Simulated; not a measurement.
## Convergence study of the k-point mesh for YN (I4mm, 2 atoms in the cell)

```
CELL_PARAMETERS angstrom
      0.00000     2.42780     2.42780
      2.42780     0.00000     2.42780
      2.42780     2.42780     0.00000
ATOMIC_POSITIONS crystal
  Y  0.01030 0.01030 0.98970
  N  0.50000 0.50000 0.50000
```

Level of theory: PBE, PAW files (plane waves).

Base settings: basis.ecutwfc = 30.9 Ry; kpoints.mp_grid.grid = 9 9 9; hamiltonian.xc = pbe; hamiltonian.pseudopotentials = {kind: paw} (the program's default PAW files); scf.occupations.method = fermi_dirac; scf.occupations.width = 0.0007 Ry.

The second cell is the first with its lattice scaled by 0.98.

Only quantities that move along the ladder and can be compared are tabulated.

The count of work is k-points × plane waves × bands × iterations; it is no time. 

The starting cell has typed, rounded lattice constants, without a prior relaxation at this level. Its lattice was rescaled by up to half a per cent. One atom was moved a little off its site on purpose. In the base run, with a pressure of about 5 GPa the cell is away from its equilibrium volume at this level. The program's pressure includes its estimate of the finite-basis (Pulay) stress.

Steps (kpoints.mp_grid.grid): 2 2 2; 3 3 3; 4 4 4; 5 5 5; 6 6 6; 7 7 7; 8 8 8; 9 9 9; 10 10 10; 11 11 11; 12 12 12; 14 14 14; 15 15 15; 17 17 17; 19 19 19; 21 21 21; 23 23 23; 25 25 25.

What is the coarsest kpoints.mp_grid.grid that holds the free energy within 5 meV/atom of the last step, with all finer ones?

6 6 6, at 0.025 of the last step's count of work; the step before is off by 10 meV/atom.

What is the coarsest kpoints.mp_grid.grid that holds the pressure within 1 GPa of the last step, with all finer ones?

4 4 4, at 0.011 of the last step's count of work; the step before is off by 1.8 GPa.

What is the coarsest kpoints.mp_grid.grid that holds the energy of the compressed cell less the first within 2 meV/atom of the last step, with all finer ones?

5 5 5, at 0.015 of the last step's count of work; the step before is off by 3.0 meV/atom.

| kpoints.mp_grid.grid | free energy less the last step's (meV/atom) | energy of the compressed cell less the first (meV/atom) | pressure (GPa) | largest difference of a force vector from the last step's (eV/Å) | count of work / last |
|---|---|---|---|---|---|
| 2 2 2 | 506.88 | 63.85 | 6.87 | 2.205 | 0.0097 |
| 3 3 3 | 101.35 | 69.44 | 7.10 | 0.488 | 0.0051 |
| 4 4 4 | 27.82 | 62.03 | 5.92 | 0.225 | 0.011 |
| 5 5 5 | 10.18 | 60.79 | 5.64 | 0.100 | 0.015 |
| 6 6 6 | 4.17 | 59.90 | 5.49 | 0.052 | 0.025 |
| 7 7 7 | 1.95 | 59.55 | 5.43 | 0.029 | 0.034 |
| 8 8 8 | 0.96 | 59.37 | 5.39 | 0.017 | 0.050 |
| 9 9 9 | 0.51 | 59.22 | 5.37 | 0.010 | 0.063 |
| 10 10 10 | 0.27 | 59.15 | 5.36 | 0.006 | 0.086 |
| 11 11 11 | 0.16 | 59.10 | 5.36 | 0.004 | 0.11 |
| 12 12 12 | 0.10 | 59.06 | 5.35 | 0.002 | 0.14 |
| 14 14 14 | 0.03 | 59.05 | 5.35 | 0.001 | 0.21 |
| 15 15 15 | 0.02 | 59.05 | 5.35 | 0.001 | 0.24 |
| 17 17 17 | 0.01 | 59.03 | 5.34 | 0.000 | 0.34 |
| 19 19 19 | 0.01 | 59.03 | 5.34 | 0.000 | 0.46 |
| 21 21 21 | 0.00 | 59.02 | 5.34 | 0.000 | 0.61 |
| 23 23 23 | 0.00 | 59.02 | 5.34 | 0.000 | 0.79 |
| 25 25 25 | 0.00 | 59.02 | 5.34 | 0.000 | 1.0 |

The energy difference between the two cells stays within 1 meV/atom of the last step's from 6 6 6 on, the total only from 8 8 8 on: much of the error is common to both cells and cancels.

Keys are those of the program.
